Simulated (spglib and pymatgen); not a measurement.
```
La12Ni6Pb
1.0
   -5.12300     5.12300     5.12300
    5.12300    -5.12300     5.12300
    5.12300     5.12300    -5.12300
La Ni Pb
12 6 1
Direct
  0.18225   0.49495   0.31270
  0.81775   0.50505   0.68730
  0.18225   0.86955   0.68730
  0.81775   0.13045   0.31270
  0.31270   0.18225   0.49495
  0.68730   0.81775   0.50505
  0.68730   0.18225   0.86955
  0.31270   0.81775   0.13045
  0.49495   0.31270   0.18225
  0.50505   0.68730   0.81775
  0.86955   0.68730   0.18225
  0.13045   0.31270   0.81775
  0.12504   0.50000   0.62504
  0.87496   0.50000   0.37496
  0.62504   0.12504   0.50000
  0.37496   0.87496   0.50000
  0.50000   0.62504   0.12504
  0.50000   0.37496   0.87496
  0.00000   0.00000   0.00000
```

Q: Give the reciprocal lattice vectors (with 2π) and the volume of the Brillouin zone.

A: rows in 1/Å:
```
0.0000  0.6132  0.6132
0.6132  0.0000  0.6132
0.6132  0.6132  0.0000
```

Zone volume 0.4612 Å⁻³.

Q: How many irreducible k-points remain of a Γ-centred 6×6×6 mesh, with time reversal?

A: 18 of 216.

Coordinates from mp-1211984 of the Materials Project (computed, not measured). Analysis: spglib and pymatgen, 0.01 Å.
